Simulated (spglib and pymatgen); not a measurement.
**Eu(SiPd)$_{2}$ in I4/mmm**

Space group I4/mmm (No. 139); a = 4.237 Å, b = 4.237 Å, c = 9.953 Å, α = 90.00°, β = 90.00°, γ = 90.00°

```
atom  site  symmetry       x       y       z
----  ----  --------  ------  ------  ------
Eu      2a     4/mmm  0.0000  0.0000  0.0000
Si      4e       4mm  0.0000  0.0000  0.3784
Pd      4d      -4m2  0.0000  0.5000  0.2500
```

Question: Generate every atomic position in the conventional cell.

Answer: 10 atoms, in fractional coordinates:

| atom | x | y | z |
|---|---|---|---|
| Eu | 0.0000 | 0.0000 | 0.0000 |
| Eu | 0.5000 | 0.5000 | 0.5000 |
| Si | 0.0000 | 0.0000 | 0.3784 |
| Si | 0.0000 | 0.0000 | 0.6216 |
| Si | 0.5000 | 0.5000 | 0.1216 |
| Si | 0.5000 | 0.5000 | 0.8784 |
| Pd | 0.0000 | 0.5000 | 0.2500 |
| Pd | 0.0000 | 0.5000 | 0.7500 |
| Pd | 0.5000 | 0.0000 | 0.2500 |
| Pd | 0.5000 | 0.0000 | 0.7500 |

The structure is the DFT-relaxed one (GGA, GGA+U or r2SCAN) of Materials Project entry mp-20115. By spglib and pymatgen, symprec 0.01 Å.
